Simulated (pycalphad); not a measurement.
Computed with pycalphad from the COST 507 light-alloy database (1999), at 1 atm. No gas phase is included, though pure Li and Mg would boil below 1650 K. The data set is of 1999 and partly superseded. The system is extrapolated from its subsystems; higher-order compounds may be missing. Diffusion is slow at the low end, where real alloys seldom reach equilibrium.

Molar enthalpy of Al-4.048Li-19.43Cu-72.94Mg (wt.%) in equilibrium (SER reference):

```
T (K)  H (kJ/mol)                         phases
-----  ----------  -----------------------------
1650        46.90                         liquid
1550        43.57                         liquid
1450        40.24                         liquid
1350        36.91                         liquid
1250        33.59                         liquid
1150        30.28                         liquid
1050        26.98                         liquid
950         23.68                         liquid
850         20.43                         liquid
800         18.88                         liquid
750          8.72          hcp + LAVES_C15 + bcc
700          7.21                hcp + LAVES_C15
650          5.74                hcp + LAVES_C15
550          2.89                hcp + LAVES_C15
450          0.14                hcp + LAVES_C15
350         -2.49  hcp + LAVES_C15 + bcc + CUMG2
```

Cooling from 800 K to 750 K, across the freezing range, releases 10.2 kJ/mol, or 409 J/g. The slope is 31 J/(mol K) in the liquid and 30 J/(mol K) just below the solidus, where it includes any heat of precipitation. Liquidus 800 K, solidus 790 K. Changes were sought between steps of 50 K, so a narrower field can be missed.

Database names, with the compositions (at.%) that they take in these runs: LAVES_C15: Cu 46 Mg 33 Al 20; CUMG2: Mg 67 Cu 33.
